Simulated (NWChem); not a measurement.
System: CH6F2Si2; SMILES FC(F)[SiH2][SiH3]

Here is an NWChem input.

```
start job
memory heap 200 mb stack 900 mb global 1100 mb
geometry units angstroms noautosym nocenter noautoz
  F     -0.331454     1.391318    -1.418590
  C      0.256466     1.427297    -0.172051
  F     -0.742704     1.640171     0.753769
  Si     1.073631    -0.283006     0.178558
  Si    -0.601448    -1.923353     0.048980
  H      0.916409     2.303747    -0.147517
  H      1.698217    -0.224086     1.529120
  H      2.145735    -0.494513    -0.833103
  H     -1.212881    -1.928072    -1.305886
  H     -0.014955    -3.266324     0.314202
  H     -1.660985    -1.657120     1.056966
end
basis spherical
  * library 6-31g*
end
dft
  xc pbe0
  iterations 150
end
cosmo
  do_cosmo_smd true
  solvent water
end
task dft energy
```

All runs use the structure optimised with B3LYP/6-31G* (spherical d). Solvent: water.

Level: PBE0/6-31G* with SMD (1 M gas to 1 M solution), gas-phase geometry. Reactions with the solvent are ignored.

Question: Give the results of this calculation. (PBE0/6-31G* (spherical d), SMD on the gas-phase geometry.) Quantities: solvation free energy (kcal/mol); cavity-dispersion-structure term (kcal/mol); dipole in solution (D).

Answer: 
```json
{
  "solvation free energy (kcal/mol)": "2.1",
  "cavity-dispersion-structure term (kcal/mol)": "4.9",
  "dipole in solution (D)": "2.07"
}
```
